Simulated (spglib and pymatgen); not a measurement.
**CuWO₄: a form to analyse**

```
CuWO4
1.0
    4.66350     0.00000     0.00000
    0.00000     5.76951     0.00000
   -0.12082     0.00000     5.00778
Cu W O
2 2 8
Direct
  0.50000   0.33555   0.25000
  0.50000   0.66445   0.75000
  0.00000   0.82494   0.25000
  0.00000   0.17506   0.75000
  0.26022   0.62329   0.40728
  0.73978   0.37671   0.59272
  0.73978   0.62329   0.09272
  0.26022   0.37671   0.90728
  0.21933   0.10699   0.43221
  0.78067   0.89301   0.56779
  0.78067   0.10699   0.06779
  0.21933   0.89301   0.93221
```

Determine the space group and list the independent atoms.

Monoclinic, point group 2/m, Pearson symbol mP12; the primitive cell holds 12 atoms. Sites, in one of the equivalent choices of origin:

Space group P2/c (No. 13); a = 4.6635 Å, b = 5.7695 Å, c = 5.0092 Å, α = γ = 90.00°, β = 91.38°

```csv
atom,site,symmetry,x,y,z
Cu,2f,2,0.5000,0.3355,0.2500
W,2e,2,0.0000,0.1751,0.7500
O,4g,1,0.2602,0.6233,0.4073
O,4g,1,0.2193,0.1070,0.4322
```

The structure is the DFT-relaxed one (GGA, GGA+U or r2SCAN) of Materials Project entry mp-1103369. By spglib and pymatgen, symprec 0.01 Å.
